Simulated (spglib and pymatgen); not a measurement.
Film: Cs2H6Pt, Fm-3m (No. 225), a = b = c = 8.9724 Å, α = β = γ = 90.00°.

Substrate: ZnO, P6₃mc (No. 186), a = b = 3.2373 Å, c = 5.2221 Å, α = β = 90.00°, γ = 120.00°; face (001).

Problem. How well do low-index faces of Cs2H6Pt match ZnO (001)? Give a small common cell within about 3 % in length and 1 % in angle.

Solution. One answer among several that fit: lattice matching after Zur and McGill, cells up to 250 Å², about 3 % in length and 1 % in angle, strain as put on the film; geometry alone, chemistry at the interface ignored.

| film face | film meshes | substrate meshes | area (Å²) | side 1 (Å) | side 2 (Å) | angle (°) | strain 1 (%) | strain 2 (%) |
|---|---|---|---|---|---|---|---|---|
| (001) | none | – | – | – | – | – | – | – |
| (110) | none | – | – | – | – | – | – | – |
| (111) | 1 | 4 | 36.3 | 6.47 | 6.47 | 60.0 | +2.1 | +2.1 |
| (211) | none | – | – | – | – | – | – | – |

ZnO: The structure is the DFT-relaxed one (GGA, GGA+U or r2SCAN) of Materials Project entry mp-2133.

Structure: Materials Project mp-643243, relaxed with DFT. Worked out with spglib and pymatgen to 0.01 Å.
